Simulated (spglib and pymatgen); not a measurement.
Simulated powder pattern, Cu Kα1, λ = 1.54056 Å (kinematic, ideal powder, no thermal factors, no anomalous dispersion; the 14 strongest lines at most, above 1 %, up to 2θ = 90°):

| 2θ (°) | I/Imax (%) |
|---|---|
| 17.24 | 39 |
| 17.63 | 23 |
| 20.69 | 25 |
| 23.09 | 38 |
| 25.07 | 52 |
| 25.63 | 35 |
| 30.80 | 93 |
| 32.93 | 100 |
| 36.92 | 30 |
| 40.67 | 21 |
| 42.98 | 22 |
| 48.06 | 24 |
| 49.51 | 26 |
| 50.79 | 36 |

### Question
To which candidate does the pattern belong?
A) Al2Ru, Fddd, origin choice 1 (No. 70), a = 4.7050 Å, b = 7.9797 Å, c = 8.7830 Å, α = β = γ = 90.00°
B) P4Ru, P2₁/c (No. 14), a = 4.6931 Å, b = 4.6858 Å, c = 7.1217 Å, α = γ = 90.00°, β = 99.48°
C) PRu2, Pnma (No. 62), a = 5.8442 Å, b = 3.8657 Å, c = 6.9971 Å, α = β = γ = 90.00°
D) P3Ru, P-1 (No. 2), a = 5.8910 Å, b = 5.9472 Å, c = 8.1100 Å, α = 68.66°, β = 70.27°, γ = 72.79°

### Answer
D, P3Ru, P-1 (No. 2), a = 5.8910 Å, b = 5.9472 Å, c = 8.1100 Å, α = 68.66°, β = 70.27°, γ = 72.79°

Other candidates: PRu2, DFT-relaxed, Materials Project mp-21911; P4Ru, DFT-relaxed, Materials Project mp-1080439; Al2Ru, DFT-relaxed, Materials Project mp-10910.

Coordinates from mp-28400 of the Materials Project (computed, not measured). Analysis: spglib and pymatgen, 0.01 Å.
